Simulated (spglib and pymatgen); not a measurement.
Simulated powder pattern, Cu Kα, λ = 1.54184 Å (kinematic, ideal powder, no thermal factors, no anomalous dispersion; the 14 strongest lines at most, above 1 %, up to 2θ = 90°):

```tsv
2θ (°)	I/Imax (%)
12.88	53
25.92	38
28.86	11
29.76	16
29.91	33
33.44	100
33.67	49
45.36	16
45.73	32
50.55	34
50.57	17
53.07	11
53.31	10
62.14	15
```

Task: Pick the candidate that matches the pattern.
(A) Cr4GaCuSe8, F-43m (No. 216), a = b = c = 10.5619 Å, α = β = γ = 90.00°
(B) AlCu(PSe3)2, R3, hexagonal axes (No. 146), a = b = 6.2859 Å, c = 20.7671 Å, α = β = 90.00°, γ = 120.00°
(C) Cr4CuNiSe8, F-43m (No. 216), a = b = c = 10.3333 Å, α = β = γ = 90.00°
(D) CrCu(PSe3)2, C2 (No. 5), a = 6.2565 Å, b = 10.8289 Å, c = 7.1631 Å, α = γ = 90.00°, β = 106.33°

Result: D, CrCu(PSe3)2, C2 (No. 5), a = 6.2565 Å, b = 10.8289 Å, c = 7.1631 Å, α = γ = 90.00°, β = 106.33°

Other candidates: Cr4CuNiSe8, DFT-relaxed, Materials Project mp-1226405; AlCu(PSe3)2, DFT-relaxed, Materials Project mp-1228984; Cr4GaCuSe8, DFT-relaxed, Materials Project mp-1226304.

Structure: Materials Project mp-1226296, relaxed with DFT. (spglib and pymatgen; tolerance 0.01 Å.)
